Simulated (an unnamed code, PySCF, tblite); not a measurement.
Potential energy curve for C2H6, SMILES CC, singlet. The C1–C5 bond (C1 also carries H, H, H; C5 carries H, H, H) is pulled apart rigidly from the PBE0/def2-TZVP optimised geometry.

Levels: RMP2/6-31G* = restricted MP2 (frozen core)/6-31G*, spherical d (PySCF); GFN2-xTB, 300 K electronic temperature (tblite); UCCSD = CCSD on UHF/cc-pVTZ, frozen core (unnamed code); MRCISD+Q = unnamed code with FIC MRCISD+Q on CASSCF(2,2)/cc-pVTZ, frozen core.

Energies relative to the lowest point of each curve near equilibrium, in kJ/mol:

```csv
R / Å,RMP2/6-31G*,GFN2-xTB,UCCSD
1.20,287.1,270.8,271.8
1.41,24.1,20.3,22.8
1.46,7.0,5.1,6.6
1.52,0.0,0.0,0.0
1.58,4.1,5.9,3.9
1.88,108.4,122.1,102.4
2.06,192.9,215.4,181.6
2.29,295.8,328.2,282.1
2.74,452.2,488.5,416.0
3.05,521.6,551.5,448.5
4.57,520.8,612.8,465.4
5.39,402.2,613.1,465.6
```

Task: Estimate the MRCISD+Q values at these points.

Result: 1.20: 273.4; 1.41: 23.5; 1.46: 7.0; 1.52: 0.0; 1.58: 3.4; 1.88: 98.6; 2.06: 174.7; 2.29: 264.7; 2.74: 387.6; 3.05: 431.5; 4.57: 470.0; 5.39: 470.5 (kJ/mol).

The restricted form behind RMP2/6-31G* keeps the bonding electrons paired and can't separate into open-shell fragments. The unrestricted determinant behind UCCSD is spin-contaminated at 2.29 to 5.39 Å (<S²> up to 1.0, against 0.00 for a pure singlet).
